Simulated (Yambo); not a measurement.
```xyz
4
Lattice="1.7054 0.9846 6.1009 -1.7054 0.9846 6.1009 0.0000 -1.9693 6.1009" Properties=species:S:1:pos:R:3 pbc="T T T"
O      0.0000     0.0000     4.2001
O      0.0000     0.0000    14.1027
K      0.0000     0.0000     0.0000
Y      0.0000     0.0000     9.1514
```

Workflow: norm-conserving PBEsol (Quantum ESPRESSO, 84 Ry, no spin-orbit coupling), then G0W0 in Yambo (4×4×4 Γ-centred k mesh, 122 bands and a 8 Ry block in the screening, 122 bands in G with the Bruneval-Gonze terminator, plasmon pole fitted at 27.2 eV).

### Question
Give the PBEsol and G0W0 gaps between the band edges found on this mesh, and say where the edges lie.

### Answer
Edges: Γ → F. PBEsol: 3.97 eV; G0W0: 6.02 eV. Convergence of the G0W0 settings was not tested. 

Geometry strained from the cell relaxed with PBEsol, atoms relaxed again.

The structure is a Materials Project entry; no match was found in the copy of COD used, and its stability was not checked.
